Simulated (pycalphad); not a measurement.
Source of the numbers: pycalphad with the COST 507 light-alloy database (1999); pressure 1 atm. These are 1990s assessments: newer ones move some temperatures and phases. Kinetics are ignored, which matters at the lower temperatures.

**Question.** How does the equilibrium phase assembly of Al-61.05Ti (at.%) change on cooling from 2600 K to 500 K?

**Answer.** 
| T (K) | phases above | phases below |
|---|---|---|
| 1918.7 | LIQUID | BCC_A2 + LIQUID |
| 1872.6 | BCC_A2 + LIQUID | BCC_A2 |
| 1682.6 | BCC_A2 | BCC_A2 + HCP_A3 |
| 1656.5 | BCC_A2 + HCP_A3 | HCP_A3 |
| 1418.7 | HCP_A3 | ALM_D019 + HCP_A3 |
| 1408.1 | ALM_D019 + HCP_A3 | ALM_D019 |
| 1311.8 | ALM_D019 | ALM_D019 + ALTI |
Changes were sought between steps of 100 K, so a narrower field can be missed.

Database names, with the compositions (at.%) that they take in these runs: ALM_D019: Ti 61-68 Al 32-39; ALTI: Ti 50 Al 49. BCC_A2 is bcc; HCP_A3 is hcp.
